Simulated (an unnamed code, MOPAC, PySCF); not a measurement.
Complex: CHN (SMILES C#N) (first 3 atoms) with AsH3 (SMILES [AsH3]); geometry from B3LYP-D3(BJ)/def2-TZVP, rigid monomers moved along the line of their centres of mass till N2···As4 is 3.91 Å.
(charge 0, multiplicity 1):
```xyz
7

C      0.6796     0.2139    -0.3960
N      1.2349     0.0147     0.5863
H      0.1602     0.3996    -1.3091
As    -0.2444    -0.1080     4.1995
H      0.9785     0.7944     4.2876
H      0.6112    -1.3599     4.0646
H     -0.3240    -0.2517     5.7192
```

Monomers are frozen at their geometry in the pair; levels with a basis set take the counterpoise correction. Rows marked so take none.

Frozen-core correlation. Filled d and f shells under p-block atoms count as core. CBS(a, b) extrapolates the correlation energy as X⁻³ and adds the Hartree–Fock energy of set b. Rows in 6-31G*, STO-3G carry no dispersion term and start afresh at each structure (6-31G* with six Cartesian d functions); the Pople sets are all-electron and without relativity. The state reached by PM3 isn't checked.

Codes used: unnamed code; MOPAC for PM3 (differences of heats of formation); PySCF for 6-31G* rows, STO-3G rows, the dispersion terms. Each number belongs to the level named beside it.

| level | interaction energy (kJ/mol) |
|---|---|
| PM3 | 6.8 |
| HF/STO-3G (no counterpoise) | -1.6 |
| HF/6-31G* | -1.7 |
| PBE-D3(BJ)/def2-TZVPPD | -4.6 |
| PBE-D4/def2-TZVPPD | -4.7 |
| B3LYP/6-31G* | ? |
| MP2/aug-cc-pVDZ | -4.4 |
| SCS-MP2/aug-cc-pVTZ | -3.9 |
| MP2/CBS(aug-cc-pVDZ, aug-cc-pVTZ) + ΔCCSD(T)/aug-cc-pVDZ | -4.2 |

What belongs in the gaps?


- B3LYP/6-31G*, interaction energy (kJ/mol): -1.2
